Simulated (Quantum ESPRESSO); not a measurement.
**Quantum ESPRESSO run on Lu (P-1, 2 atoms in the cell): self-consistent single point**

Method of the run: PBE, PSlibrary PAW (PBE) pseudopotentials (plane waves; Quantum ESPRESSO 7.5).

This input was run:

```fortran
&control
 calculation = 'scf',
 prefix = 'pwscf',
 outdir = './tmp',
 pseudo_dir = './',
 tprnfor = .true.,
 tstress = .true.,
/
&system
 ibrav = 0,
 nat = 2,
 ntyp = 1,
 ecutwfc = 50,
 ecutrho = 400,
 occupations = 'smearing',
 smearing = 'fd',
 degauss = 0.0073499,
/
&electrons
 conv_thr = 1e-10,
/
ATOMIC_SPECIES
Lu   174.9668  Lu.pbe-spdn-kjpaw_psl.1.0.0.UPF
ATOMIC_POSITIONS crystal
Lu    0.33342200    0.66560900    0.25156400
Lu    0.66657800    0.33439100    0.74843600
K_POINTS automatic
7 7 4  0 0 0
CELL_PARAMETERS angstrom
   3.51805000     0.00000000     0.00000000
  -1.75902500     3.04672100     0.00000000
   0.00000000     0.00000000     5.44608000
```

Log, with long lists cut:

```
     file Lu.pbe-spdn-kjpaw_psl.1.0.0.UPF: wavefunction(s)  5S 5P 5D renormalized
     Message from routine setup:
     using ibrav=0 with symmetry is DISCOURAGED, use correct ibrav instead
     G-vector sticks info
     --------------------
     sticks:   dense  smooth     PW     G-vecs:    dense   smooth      PW
     Sum        1213     595    187                53021    18725    3007

     bravais-lattice index     =            0
     lattice parameter (alat)  =       6.6482  a.u.
     unit-cell volume          =     393.9266 (a.u.)^3
     number of atoms/cell      =            2
     number of atomic types    =            1
     number of electrons       =        22.00
     number of Kohn-Sham states=           15
     kinetic-energy cutoff     =      50.0000  Ry
     charge density cutoff     =     400.0000  Ry
     scf convergence threshold =      1.0E-10
     mixing beta               =       0.7000
     number of iterations used =            8  plain     mixing
     Exchange-correlation= SLA  PW   PBX  PBC
                           (   1   4   3   4   0   0   0)

     crystal axes: (cart. coord. in units of alat)
               a(1) = (   1.000000   0.000000   0.000000 )
               a(2) = (  -0.500000   0.866025   0.000000 )
               a(3) = (   0.000000   0.000000   1.548039 )

     reciprocal axes: (cart. coord. in units 2 pi/alat)
               b(1) = (  1.000000  0.577350 -0.000000 )
               b(2) = (  0.000000  1.154700  0.000000 )
               b(3) = (  0.000000 -0.000000  0.645978 )

     ./Lu.pbe-spdn-kjpaw_psl.1.0.0.UPF
     Pseudo is Projector augmented-wave + core cor, Zval = 11.0
     Shape of augmentation charge: PSQ
     Using radial grid of 1271 points,  6 beta functions with:
     Q(r) pseudized with 0 coefficients

     atomic species   valence    mass     pseudopotential
     Lu               11.00   174.96680     Lu( 1.00)

      2 Sym. Ops., with inversion, found

   Cartesian axes

     site n.     atom                  positions (alat units)
         1        Lu     tau(   1) = (   0.0006175   0.5764344   0.3894310  )
         2        Lu     tau(   2) = (   0.4993825   0.2895911   1.1586084  )

     number of k points=    99  Fermi-Dirac smearing, width (Ry)=  0.0073
                       cart. coord. in units 2pi/alat
        k(    1) = (   0.0000000   0.0000000   0.0000000), wk =   0.0102041
        k(    2) = (   0.0000000   0.0000000   0.1614946), wk =   0.0204082
        k(    3) = (   0.0000000   0.0000000  -0.3229892), wk =   0.0102041
   [... 96 lines left out ...]

     Dense  grid:    53021 G-vectors     FFT dimensions: (  45,  45,  72)

     Smooth grid:    18725 G-vectors     FFT dimensions: (  30,  30,  48)

     Initial potential from superposition of free atoms

     starting charge      21.9686, renormalised to      22.0000

     Self-consistent Calculation

     iteration #  1     ecut=    50.00 Ry     beta= 0.70
     Davidson diagonalization with overlap
     ethr =  1.00E-02,  avg # of iterations =  2.0

     Threshold (ethr) on eigenvalues was too large:
     Diagonalizing with lowered threshold

     Davidson diagonalization with overlap
     ethr =  8.83E-05,  avg # of iterations =  2.7

     total energy              =   -1334.86718973 Ry
     estimated scf accuracy    <       0.02402559 Ry

     iteration #  2     ecut=    50.00 Ry     beta= 0.70
     Davidson diagonalization with overlap
     ethr =  1.09E-04,  avg # of iterations =  2.0

     total energy              =   -1334.86993833 Ry
     estimated scf accuracy    <       0.00177554 Ry

     iteration #  3     ecut=    50.00 Ry     beta= 0.70
     Davidson diagonalization with overlap
     ethr =  8.07E-06,  avg # of iterations =  2.1

     total energy              =   -1334.86985657 Ry
     estimated scf accuracy    <       0.00397901 Ry

   [... 4 blocks of this kind left out ...]

     iteration #  8     ecut=    50.00 Ry     beta= 0.70
     Davidson diagonalization with overlap
     ethr =  1.25E-10,  avg # of iterations =  2.2

     total energy              =   -1334.87056826 Ry
     estimated scf accuracy    <          1.3E-09 Ry

     iteration #  9     ecut=    50.00 Ry     beta= 0.70
     Davidson diagonalization with overlap
     ethr =  6.13E-12,  avg # of iterations =  3.2

     End of self-consistent calculation

          k = 0.0000 0.0000 0.0000 (  2357 PWs)   bands (ev):

   -45.8446 -45.8075 -16.8238 -16.3955 -16.3935 -16.3059 -16.3050 -16.2666
     4.1854   7.8527  10.9005  12.3978  12.4058  12.9190  13.1543

          k = 0.0000 0.0000 0.1615 (  2351 PWs)   bands (ev):

   -45.8392 -45.8130 -16.7462 -16.3824 -16.3808 -16.3522 -16.3188 -16.3183
     4.6475   7.2719  10.8627  12.2226  12.2257  12.4351  12.7780

   [... 97 blocks of this kind left out ...]

     the Fermi energy is    10.1839 ev

!    total energy              =   -1334.87056826 Ry
     estimated scf accuracy    <          9.4E-11 Ry
     smearing contrib. (-TS)   =      -0.00744832 Ry
     internal energy E=F+TS    =   -1334.86311993 Ry

     The total energy is F=E-TS. E is the sum of the following terms:
     one-electron contribution =     -41.79278682 Ry
     hartree contribution      =      28.03990720 Ry
     xc contribution           =    -112.03664559 Ry
     ewald contribution        =    -120.07597954 Ry
     one-center paw contrib.   =   -1088.99761517 Ry

     convergence has been achieved in   9 iterations

     Forces acting on atoms (cartesian axes, Ry/au):

     atom    1 type  1   force =    -0.00030215    0.00044505   -0.00309824
     atom    2 type  1   force =     0.00030215   -0.00044505    0.00309824

     Total force =     0.004447     Total SCF correction =     0.000061

          total   stress  (Ry/bohr**3)                   (kbar)     P=        1.15
  -0.00000179  -0.00000137   0.00000009           -0.26       -0.20        0.01
  -0.00000137  -0.00000586  -0.00000014           -0.20       -0.86       -0.02
   0.00000009  -0.00000014   0.00003105            0.01       -0.02        4.57

   JOB DONE.
```

The run converged in 9 iterations.

The starting cell comes from a database of computed structures (which also holds hypothetical and non-ambient phases and stackings), without a prior relaxation at this level. Its atoms were displaced at random from the sites of space group no. 194.
